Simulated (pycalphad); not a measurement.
An equivalent pycalphad script:

```python
from pycalphad import Database, equilibrium, calculate, variables as v
import numpy as np
db = Database('COST507.tdb')
comps = ['W', 'AL', 'VA']
phases = ['AL12W', 'AL2W', 'AL4W', 'AL5W', 'AL77W23', 'AL7W3', 'BCC_A2', 'FCC_A1', 'LIQUID']
eq = equilibrium(db, comps, phases, {v.X('AL'): 0.0563, v.T: np.arange(3050, 499, -100), v.P: 101325, v.N: 1}, output=['HM', 'SM'])
```

Computed with pycalphad from the COST 507 light-alloy database (1999), at 1 atm. No gas phase is included, though pure Al would boil below 3050 K. The data set is of 1999 and partly superseded. Amounts are mole fractions of atoms. Kinetics are ignored, which matters at the lower temperatures.

Results at three of the temperatures:

```
T = 2650.00 K, P = 101325 Pa, N = 1 mol of atoms
G = -180020 J/mol, H = 69804 J/mol, S = 94.27 J/(mol K)  (SER reference)
chemical potentials (J/mol): W -178902, Al -198759
phase             fraction       x(W)      x(Al)
BCC_A2              0.9992     0.9442     0.0558
LIQUID              0.0008     0.3450     0.6550
```

```
T = 2250.00 K, P = 101325 Pa, N = 1 mol of atoms
G = -143456 J/mol, H = 55651 J/mol, S = 88.49 J/(mol K)  (SER reference)
chemical potentials (J/mol): W -142485, Al -159731
phase             fraction       x(W)      x(Al)
BCC_A2              1.0000     0.9437     0.0563
```

```
T = 1250.00 K, P = 101325 Pa, N = 1 mol of atoms
G = -63294 J/mol, H = 24943 J/mol, S = 70.59 J/(mol K)  (SER reference)
chemical potentials (J/mol): W -62681, Al -73566
phase             fraction       x(W)      x(Al)
BCC_A2              1.0000     0.9437     0.0563
```

Changes of the phase set, refined by bisection:

```csv
T (K),phases above,phases below
2635.0,BCC_A2 + LIQUID,BCC_A2
812.3,BCC_A2,AL4W + BCC_A2
```

Database names, with the compositions (at.%) that they take in these runs: AL4W: Al 80 W 20. BCC_A2 is bcc.
